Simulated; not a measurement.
# Input and output of a self-consistent single point for CuZn (Pm-3m, 2 atoms in the cell) (unnamed code)

Method of the run: PBEsol, PAW files made with PBE (plane waves; the unnamed code).

This input was run:

Input for the unnamed code:
```yaml
crystal:
  lattice:
    - [2.997790, 0.000000, 0.000000]
    - [0.000000, 2.997790, 0.000000]
    - [0.000000, 0.000000, 2.997790]
  atoms:
    - { symbol: Zn, position: [0.500000, 0.500000, 0.500000] }
    - { symbol: Cu, position: [0.000000, 0.000000, 0.000000] }
basis:
  ecutwfc: 420.0 eV
kpoints:
  mp_grid: { grid: [7, 7, 7], shift: [0.5, 0.5, 0.5] }
hamiltonian:
  xc: pbesol
  pseudopotentials: { paw: { folder: ./paw }, kind: paw }
scf:
  occupations: { method: cold, width: 0.1 eV }
output:
  forces: true
  eigenvalues: true
  stress: true
```

Log, with long lists cut:

```
Pseudopotentials: kind: paw
Pseudopotential: Zn, paw, valence charge 12
Pseudopotential: Cu, paw, valence charge 19
Crystal: 2 atoms, lattice volume = 26.940 Å³
Basis set: ecut = 420 eV, 515 PW (Γ), exchange–correlation on 48×48×48 points (8 copies of the dense FFT grid, shifted against one another)
Bands: 20, of which v1, the nominal top of the filled ones, is band 16 counted from 1 (15 counted from 0)
Symmetry: 48 space group operations
Space group: Pm-3m (ITA 221), of the structure as read, at distance tolerance 3.0e-5 Å
k-points: 20 of 343
PAW frozen core: Zn, regenerated for the run's functional, and the local potential with it
PAW frozen core: Cu, regenerated for the run's functional, and the local potential with it
Initial density: superposition of atomic densities (chi_scale 0.1, normalization cell, long waves kept (reshape's long-wave potential 0.00 eV rms))
Initial wavefunctions: pseudopotential atomic-orbital guess
Eigensolver: davidson
Functional: x = pbesol(κ = 0.804, μ = 0.12345679012345678), c = pbesol(β = 0.046)
SCF iter   1: F=—  HF=-9871.947587 eV  |F-HF|=—  |Δ(HF+E_count)|=         —  Δρ=3.03e-1  dr2=1.66e1  ethr=3.10e-3  ⟨swp⟩=5.1  Hψ=1922  notcnv=0
all-band conjugate gradients solve this SCF's bands
preconditioner: auto → none
SCF iter   2: F=—  HF=-9870.000078 eV  |F-HF|=—  |Δ(HF+E_count)|=    1.95e0  S|Δr|=    0.00e0  Δρ=7.95e-2  dr2=1.38e0  ethr=3.10e-3  ⟨swp⟩=2.4  Hψ=918  notcnv=0  defer=10
SCF iter   3: F=—  HF=-9869.815697 eV  |F-HF|=—  |Δ(HF+E_count)|=   1.84e-1  S|Δr|=    0.00e0  Δρ=2.62e-2  dr2=1.31e-1  ethr=3.10e-3  ⟨swp⟩=2.0  Hψ=641  notcnv=0  defer=12
SCF iter   4: F=—  HF=-9869.799860 eV  |F-HF|=—  |Δ(HF+E_count)|=   1.58e-2  S|Δr|=    0.00e0  Δρ=9.22e-3  dr2=1.51e-2  ethr=4.22e-4  ⟨swp⟩=2.0  Hψ=860  notcnv=0  defer=11
SCF iter   5: F=—  HF=-9869.795996 eV  |F-HF|=—  |Δ(HF+E_count)|=   3.86e-3  S|Δr|=    0.00e0  Δρ=2.08e-3  dr2=5.81e-4  ethr=4.87e-5  ⟨swp⟩=2.0  Hψ=678  notcnv=0  defer=11
SCF iter   6: F=—  HF=-9869.796296 eV  |F-HF|=—  |Δ(HF+E_count)|=   2.99e-4  S|Δr|=    0.00e0  Δρ=1.44e-3  dr2=4.35e-4  ethr=1.88e-6  ⟨swp⟩=2.1  Hψ=602  notcnv=0  defer=11
SCF iter   7: F=—  HF=-9869.796235 eV  |F-HF|=—  |Δ(HF+E_count)|=   6.08e-5  S|Δr|=    0.00e0  Δρ=5.32e-4  dr2=5.54e-5  ethr=1.40e-6  ⟨swp⟩=1.1  Hψ=426  notcnv=0  defer=11
SCF iter   8: F=—  HF=-9869.796226 eV  |F-HF|=—  |Δ(HF+E_count)|=   9.11e-6  S|Δr|=    0.00e0  Δρ=1.20e-4  dr2=2.84e-6  ethr=1.79e-7  ⟨swp⟩=1.4  Hψ=443  notcnv=0  defer=11
SCF iter   9: F=-9869.796226 eV  HF=-9869.796226 eV  |F-HF|=3.50e-8  |Δ(HF+E_count)|=   3.84e-7  S|Δr|=    0.00e0  Δρ=1.44e-5  dr2=4.20e-8  ethr=3.23e-10  ⟨swp⟩=6.2  Hψ=1734  notcnv=0
SCF 1 converged in 9 iterations: F = -9869.796226 eV  dr2 = 4.20e-8
SCF converged after 9 iterations
Stability not checked (fill_not_monotonic)
Free energy (F): -9869.796226 eV
Harris-Foulkes:  -9869.796226 eV  (|F-HF|=3.50e-8)
Internal energy: -9869.795479 eV  (E = F + TS)
E sigma→0 (E₀):  -9869.795977 eV
Entropy (-TS):   -0.000747 eV (-0.373 meV/atom)
Fermi energy:    13.034318 eV
--- Per-component energies (eV) ---
  E_band       = -353.981586
  E_kinetic    = 408.341969
  E_local      = -6597.191789  (includes V_loc(G=0)·N_el)
  E_nonlocal   = 1709.966510
  E_hartree    = 2710.758219
  E_xc         = -146.254696
  E_vxc        = -140.138527  (∫ρ·V_xc dr)
  E_paw        = -3636.901036  (= ΣΔE_a)
  E_vpaw       = -1156.460112  (= ΣTr[D̂ρ^β])
  E_aug_tail   = 0.000833  (compensation charges beyond the density's cutoff)
  E_ewald      = -4319.519048
  E_core_change = 1.003558  (= ΣΔE_core)
  E_smearing   = -0.000747  (= −TS)
  E_closure    = -0.000000  (closes the sum)
  Σ components = -9869.796226   (vs F -9869.796226, Δ=0.00e0)
--- Forces (eV/Å), atoms counted from 1 ---
  atom   1  Zn     0.00000000     0.00000000    -0.00000000
  atom   2  Cu    -0.00000000     0.00000000    -0.00000000
  max |Σ_I F_I| component: 1.58e-29 eV/Å
--- Stress (GPa, compression-positive) ---
       -9.974890       0.000000       0.000000
        0.000000      -9.974890       0.000000
        0.000000       0.000000      -9.974890
  P = ⅓ Tr σ = -9.9749 GPa (-99.749 kbar)
  The stress holds the Pulay correction. Without it, at fixed plane waves, as pw.x and ABINIT print it: P = -10.0884 GPa
--- Band table (eV; the first three rows and the last of 20) ---
  k-point 0: bands = ["-99.3944", "-56.9169", "-56.9169", "-56.9169", "3.4421", "5.5649", "5.5649", "6.1210", "6.1210", "6.1401", "9.7661", "9.7661", "10.4451", "10.5067", "10.5067", "18.4656", "18.4656", "18.5894", "25.1615", "25.1615"]
  k-point 1: bands = ["-99.3943", "-56.9196", "-56.9167", "-56.9167", "4.1248", "5.6248", "5.7020", "6.0660", "6.0783", "6.1525", "9.7469", "9.7967", "10.2818", "10.3160", "10.5001", "15.0556", "19.4136", "19.4551", "25.6360", "25.9144"]
  k-point 2: bands = ["-99.3941", "-56.9230", "-56.9165", "-56.9165", "5.2036", "5.7027", "5.8967", "5.9969", "6.1670", "6.2685", "9.4306", "9.7241", "10.1009", "10.1824", "10.4806", "12.1806", "21.0973", "21.1048", "26.1021", "26.2335"]
  k-point 19: bands = ["-99.3934", "-56.9232", "-56.9232", "-56.9232", "5.6140", "5.6140", "5.6140", "6.4131", "6.4131", "9.0948", "9.0948", "9.0948", "10.7994", "10.7994", "16.5923", "17.3401", "17.3401", "17.3401", "17.5048", "17.5048"]
```

The run converged in 9 iterations.

The starting cell has typed, rounded lattice constants, without a prior relaxation at this level. Its lattice was rescaled by a random factor within 2.5 % of one. Spin polarisation is off. With a pressure of about -10 GPa the cell is away from its equilibrium volume at this level. The unnamed code's pressure includes its estimate of the finite-basis (Pulay) stress.
